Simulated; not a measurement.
A user runs the unnamed code on CrBr₂ (P1, 3 atoms in the cell) and asks whether the run is sound. The aim is a self-consistent single point with DFT, LDA (PW92), plane waves, default PAW files made with PBE.

Input as run:

Input for the unnamed code:
```yaml
crystal:
  lattice:
    - [1.952068, 1.127027, 5.918127]
    - [-1.952068, 1.127027, 5.918127]
    - [0.000000, -2.254054, 5.918127]
  atoms:
    - { symbol: Cr, position: [-0.014483, 0.005265, 0.004280], spin: 3.0 }
    - { symbol: Br, position: [0.265689, 0.243334, 0.255409] }
    - { symbol: Br, position: [0.748793, 0.751400, 0.740310] }
kpoints:
  mp_grid:
    grid: [5, 5, 5]
    shift: [0.5, 0.5, 0.5]
hamiltonian:
  xc: lda
  pseudopotentials:
    kind: paw
magnetization:
  spin_polarized: true
scf:
  occupations:
    method: gaussian
    width: 0.136
  max_iter: 40
  convergence:
    dr2_threshold: 1.0e-22 eV
output:
  forces: true
  eigenvalues: true
  stress: true
```

Output, abridged:

```
WARN basis.ecutwfc = 420 eV, the default
WARN dft: RAYON_NUM_THREADS=1 ignored (pool sized by the plan → 1); use --threads N
   [... lines left out ...]
Crystal: 3 atoms, lattice volume = 78.120 Å³
Basis set: ecut = 420 eV, 1537 PW (Γ), FFT grids on a1−a3, a2−a3, a3
Bands: 20, of which v1, the nominal top of the filled ones, is band 14 counted from 1 (13 counted from 0)
Symmetry: 1 space group operations
Space group: P1 (ITA 1), of the structure as read, at distance tolerance 4.3e-5 Å
Magnetic group: BNS 1.1 (UNI 1), of the structure as read, at distance tolerance 4.3e-5 Å
k-points: 63 of 125 (time reversal used)
PAW frozen core: Cr, regenerated for the run's functional, and the local potential with it
PAW frozen core: Br, regenerated for the run's functional, and the local potential with it
Initial density: superposition of atomic densities (chi_scale 0.1, normalization cell, long waves kept (reshape's long-wave potential 0.11 eV rms))
Starting moments: Σ|m| = 3 μB on 1 of 3 sites
Initial wavefunctions: pseudopotential atomic-orbital guess
Eigensolver: davidson
Functional: x = slater, c = lda
SCF iter   1: F=—  HF=-8713.529775 eV  |F-HF|=—  |Δ(HF+E_count)|=         —  Δρ=8.55e-2 (↑8.55e-2 ↓2.80e-2)  dr2=7.17e0  dr2_m=2.06e0  M=4.000 μB ∫|m|=4.124 μB  β_m=0.30  ethr=3.10e-3  ⟨swp⟩=6.4  Hψ=12244  notcnv=0
Mixer restart at iter 1: flushing history
all-band conjugate gradients solve this SCF's bands
preconditioner: auto → Kerker (q_TF=auto, 2.299 Å⁻¹)
   [... lines left out ...]
SCF iter  28: F=—  HF=-8711.844070 eV  |F-HF|=—  |Δ(HF+E_count)|=    0.00e0  Δρ=2.94e-13 (↑2.94e-13 ↓1.17e-13)  dr2=1.92e-22  dr2_m=8.35e-24  M=4.000 μB ∫|m|=4.079 μB  β_m=0.97  ethr=9.19e-19 (applied; sched 1.00e-12)  ⟨swp⟩=1.0  Hψ=2520  notcnv=0  defer=165
SCF iter  29: F=-8711.844070 eV  HF=-8711.844070 eV  |F-HF|=1.82e-12  |Δ(HF+E_count)|=  1.82e-12  Δρ=6.16e-14 (↑6.16e-14 ↓3.80e-14)  dr2=1.29e-23  dr2_m=2.64e-25  M=4.000 μB ∫|m|=4.079 μB  ethr=1.00e-12  ⟨swp⟩=4.4  Hψ=7827  notcnv=0
SCF 1 converged in 29 iterations: F = -8711.844070 eV  dr2 = 1.29e-23
Magnetization: 4.0000 μB (16.0000 up, 12.0000 down)
Absolute magnetization: 4.0780 μB (∫|ρ↑−ρ↓|, with the PAW one-centre terms)
Spin contamination: 0.0482 ħ² per cell (⟨S²⟩ above its minimum at these occupations)
Per-site moments (μB) at R_I (Å): [(3.505948965199515, 1.0588729977541331), (-0.01013967159969054, 1.0588729977541331), (-0.012150284066786915, 1.0916673629743328)]
Free energy (F): -8711.844070 eV
Internal energy: -8711.810013 eV  (E = F + TS)
E sigma→0 (E₀):  -8711.827041 eV
Entropy (-TS):   -0.034056 eV (-11.352 meV/atom)
Fermi energy:    6.117597 eV
--- Forces (eV/Å), atoms counted from 1 ---
  atom   1  Cr     0.22591832     0.12110313     0.24674819
   [... lines left out ...]
  atom   3  Br    -0.06732422    -0.05493373    -0.41223889
--- Stress (GPa, compression-positive) ---
       -4.640354      -0.055095       0.205133
       -0.055095      -4.943249       0.038020
        0.205133       0.038020      -2.317241
  P = ⅓ Tr σ = -3.9669 GPa (-39.669 kbar)
  The stress holds the Pulay correction. Without it, at fixed plane waves, as pw.x and ABINIT print it: P = -4.0119 GPa
```

**Question.** Can these results be used? Check the input.

**Answer.** The results can be used. The input holds a threshold far tighter than needed, beside a limit on iterations, which can do harm: each further decade of the residual costs iterations, and near the noise of double precision and of the grids the loop may never get there. Here it did none. The run converged in 29 iterations, and against the sound input the free energy is nearly the same (within 1 meV/atom), the pressure stays at -3.97 GPa, the largest force stays at 0.421 eV/Å and the size of the net moment stays at 1.33 μB/atom. It cost iterations: the sound input took 12.

An input that runs soundly differs in these lines (not the only fix; some lines may just follow from the change or write a value another way):
```diff
-  max_iter: 40
-  convergence:
-    dr2_threshold: 1.0e-22 eV
```

With that input, the run converged in 12 iterations: free energy E − TS (on the zero of these files) -8711.8441 eV; Fermi level (on the code's own zero) 6.12 eV; pressure -3.97 GPa; largest force (vector length) 0.421 eV/Å; size of the cell's spin moment 4.00 μB (DFT, LDA (PW92), plane waves, default PAW files made with PBE).

On the sound input: the starting cell was generated: these elements placed on a structure prototype, without a prior relaxation; it need not be a known phase or ordering of this composition. Its atoms were displaced at random. With one magnetic atom in the cell only a parallel order is possible. With a pressure of about -4 GPa the cell is away from its equilibrium volume at this level. The unnamed code's pressure includes its estimate of the finite-basis (Pulay) stress.
